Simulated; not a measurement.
## Optical spectrum of Al2InN3 (Cmc2_1) with electron-hole interaction

Wanted: the optical gap of Al2InN3 (Cmc2_1), as against its quasiparticle gap.

Main program and level: unnamed code; G0W0 and the Bethe-Salpeter equation on PBE, plane waves, PAW.

## 1. The structure

The structure is orthorhombic, space group Cmc2_1 (No. 36). The conventional cell has a = 9.760 Å, b = 5.611 Å, c = 5.199 Å, α = 90.00°, β = 90.00°, γ = 90.00°. Nearest to Al lie 4 N at 1.89 to 1.90 Å. Nearest to In lie 4 N at 2.16 to 2.19 Å. N has 3 Al at 1.89 to 1.90 Å and 1 In at 2.16 Å nearest. Nearest to N lie 2 Al at 1.89 Å and 2 In at 2.17 to 2.19 Å. Farther neighbours and most contacts between anions are not listed.

As a file:

```cif
data_structure
_symmetry_space_group_name_H-M 'P 1'
_symmetry_Int_Tables_number 1
_cell_length_a 5.6290
_cell_length_b 5.6290
_cell_length_c 5.1995
_cell_angle_alpha 90.000
_cell_angle_beta 90.000
_cell_angle_gamma 59.789
_cell_volume 142.37
loop_
_atom_site_label
_atom_site_type_symbol
_atom_site_fract_x
_atom_site_fract_y
_atom_site_fract_z
_atom_site_occupancy
Al1 Al 0.00854 0.33490 0.99163 1
Al2 Al 0.66510 0.99146 0.99163 1
Al3 Al 0.99146 0.66510 0.49163 1
Al4 Al 0.33490 0.00854 0.49163 1
In5 In 0.32192 0.67808 0.98638 1
In6 In 0.67808 0.32192 0.48638 1
N7 N 0.03698 0.33358 0.35580 1
N8 N 0.66642 0.96302 0.35580 1
N9 N 0.96302 0.66642 0.85580 1
N10 N 0.33358 0.03698 0.85580 1
N11 N 0.29809 0.70191 0.40676 1
N12 N 0.70191 0.29809 0.90676 1
```

The cell and positions are those that the Materials Project relaxed with its own functionals (PBE, PBE+U or r2SCAN), kept fixed.

## 2. G0W0 for the gap opening

G0W0 replaces the xc potential by the self-energy, built once from these orbitals. Only a window of levels is corrected, while the sums run over the empty bands that the input names. This step takes PAW set soft_1 files.

This step: G0W0 on PBE, plane waves, PAW; PAW set soft_1.

Contents of input.yaml:

```yaml
crystal:
  lattice:
    - [4.8800190524, -2.8055151375, 0.0]
    - [4.8800190524, 2.8055151375, 0.0]
    - [0.0, 0.0, 5.1994618]
  atoms:
    - { symbol: Al, position: [0.00854286, 0.33490025, 0.99162672] }
    - { symbol: Al, position: [0.66509975, 0.99145714, 0.99162672] }
    - { symbol: Al, position: [0.99145714, 0.66509975, 0.49162672] }
    - { symbol: Al, position: [0.33490025, 0.00854286, 0.49162672] }
    - { symbol: In, position: [0.32191553, 0.67808447, 0.98638376] }
    - { symbol: In, position: [0.67808447, 0.32191553, 0.48638376] }
    - { symbol: "N", position: [0.03698256, 0.33358057, 0.35579997] }
    - { symbol: "N", position: [0.66641943, 0.96301744, 0.35579997] }
    - { symbol: "N", position: [0.96301744, 0.66641943, 0.85579997] }
    - { symbol: "N", position: [0.33358057, 0.03698256, 0.85579997] }
    - { symbol: "N", position: [0.29809134, 0.70190866, 0.40676283] }
    - { symbol: "N", position: [0.70190866, 0.29809134, 0.90676283] }
kpoints:
  mp_grid: { grid: [6, 6, 4] }
hamiltonian:
  xc: pbe
  pseudopotentials: { kind: paw, paw: { folder: soft_1 } }
scf:
  occupations: { method: fixed }
gw:
  n_empty_bands: 780
  ecut_chi: 180.0
  qp_bands: [v4, c4]
  qp_kpoints: band_edges
  screening: { model: contour_deformation }
```

The run is started by

```bash
dft run input.yaml --threads 2 --pin off --max-ram 92160MiB --backend cuda --events-out ev --progress --plain --runs-dir out --devices 1 --max-vram 13GiB
```

Numbers of over 12 decimals in the logs are rounded to 6 here.

The log of the run:

```text
GPUs: using 1 of 1 available (devices: 1).
Engine: dft, x86_64-unknown-linux-gnu
Pseudopotentials: kind: paw
Pseudopotential: Al, paw, valence charge 3, recommended cutoff 420 eV (normal), soft_1/Al.paw
Pseudopotential: In, paw, valence charge 13, recommended cutoff 420 eV (normal), soft_1/In.paw
Pseudopotential: N, paw, valence charge 5, recommended cutoff 420 eV (normal), soft_1/N.paw
Functional definition: PBE
  parameter kappa = 0.804
  parameter beta = 0.066725
  exchange = pbe_x(kappa = kappa, mu = beta*pi^2/3)
  correlation = pbe_c(beta = beta)
device memory: the entry about to start is reckoned to put 3.4 GiB on a device that reports 49.5 GiB free (of which the cap on the GPU budget leaves the run 13.0 GiB)
GPU FFT provider: cuFFT
GPU libraries: cuBLAS 13.8.2, cuFFT 12.4.0, cuSOLVER 12.3.4
Crystal: 12 atoms, lattice volume = 142.371 Å³
Basis set: ecut = 420 eV, 2793 PW (Γ)
Bands: 46, of which v1, the nominal top of the filled ones, is band 34 counted from 1 (33 counted from 0)
Symmetry: 4 space group operations
Space group: Cmc21 (ITA 36), of the structure as read, at distance tolerance 5.2e-5 Å
k-points: 39 of 144 (time reversal used)
Non-local potential: Al, projectors of the file, l = 0: 2, l = 1: 2, l = 2: 1
Non-local potential: In, projectors of the file, l = 0: 2, l = 1: 2, l = 2: 2, l = 3: 1
Non-local potential: N, projectors of the file, l = 0: 2, l = 1: 2, l = 2: 1
PAW form: soft (Blöchl's): semilocal exchange-correlation on the pseudo side does not see the compensation charge
PAW one-centre angular grid: Al, 110 points (default); XC on 64 Gauss nodes
[...]
gw.qp_kpoints: band_edges: 35 of 39 stored k-points solved, in 1 pass; an edge of the gap read off the rows below is read off those points alone
    valence top: of the k-points left out ik 23 came nearest to being solved in a further pass, in band 33 (counted from 1, as in the quasiparticle table): it holds the edge there only if its correction is more favourable than any solved in that band by at least 0.467 eV; those differ by 0.114 eV
    conduction bottom: of the k-points left out ik 23 came nearest to being solved in a further pass, in band 35 (counted from 1, as in the quasiparticle table): it holds the edge there only if its correction is more favourable than any solved in that band by at least 2.283 eV; those differ by 0.191 eV
    ik  band        ε_KS         Σx   Σc(E_QP)       V_xc       Z   E_QP_lin       E_QP  E_QP is
     0    31      7.6265   -21.6528     3.1053   -17.6754  0.7605     6.7435     6.7545  root
     0    32      8.1739   -21.8759     2.9706   -18.1057  0.7625     7.3660     7.3744  root
     0    33      8.1811   -21.5582     2.8802   -17.8749  0.7636     7.3697     7.3780  root
     0    34      8.2461   -21.7274     2.9482   -17.9767  0.7624     7.4352     7.4436  root
     0    35     10.5384   -11.1832    -3.4853   -15.0932  0.8000    10.9642    10.9631  root
     0    36     12.7805   -10.1785    -4.4249   -15.1686  0.8036    13.3488    13.3457  root
     0    37     13.5116    -5.8772    -4.2320   -10.3767  0.8216    13.7798    13.7791  root
     0    38     13.8778    -6.3869    -4.3128   -10.9988  0.8176    14.1779    14.1770  root
[...]
37    35     12.6729   -10.9615    -4.3134   -15.8537  0.7911    13.2552    13.2517  root
    37    36     12.6929    -8.9995    -4.2648   -13.7236  0.8083    13.1542    13.1522  root
    37    37     13.7216    -8.7145    -4.2607   -13.4322  0.8001    14.1810    14.1786  root
    37    38     14.2509    -7.8862    -4.5196   -12.8633  0.7997    14.7111    14.7085  root
[key lines of the parts left out:]
SCF converged after 9 iterations
Free energy (F): -15660.232440 eV
Fermi energy:    8.246112 eV
```

The job ended after 6.2 min (1 × NVIDIA H100 80GB HBM3 (shared by 6 runs) with 2 threads of AMD EPYC 7R13 (Zen 3), shared host; peak memory 6.5 GiB; 11 min of CPU time).

Reading the cycles: dr2 is the Hartree energy of the density residual (eV), the measure of convergence; HF is the Harris–Foulkes estimate of the energy, which meets the free energy F at convergence.

Numbers from this step:

```yaml
bands_summed: 814
rpa_eps_infinity_on_this_mesh_eigenvalues: 5.077, 5.106, 5.337
plane_waves_in_the_screening_matrix: 767
q_points_in_the_mesh: 144
g0w0_gap_on_the_mesh: 3.519 eV
k_of_the_valence_top: 0, 0, 0
k_of_the_conduction_bottom: 0, 0, 0
starting_gap_on_the_mesh: 2.292 eV
z_at_the_valence_top: 0.7624
z_at_the_conduction_bottom: 0.8000
least_direct_g0w0_gap_on_the_computed_points: 3.519 eV
```

The gap on the mesh goes from 2.29 eV to 3.52 eV, a correction of +1.23 eV. Between the two edge states, bare exchange in place of the xc potential would open the gap by 7.66 eV, and correlation takes back 6.43 eV.

The least gap on the mesh changes by +1.227 eV; this is taken as a rigid shift (scissors) of the empty bands in the next step.

(Part 1 of 2 ends here.)

[Paths, hosts, dates, memory and timing lines, banners, echoed tables and standing remarks are left out of the program output.]

[Logs are printed without paths, hosts, clocks, repeated set-up lines and the standing remarks that a program may print on its own settings, such as how far it seeks lower states.]

[Runs of the session that timed out or met a known fault of the program may be left out.]

[Cells called generated may have been cut or substituted from an entry of the Crystallography Open Database or the Materials Project.]

[Hosts, paths, dates, database ids (printed as entryN), source tags and the programs' standing remarks are cut or masked in the printed files.]
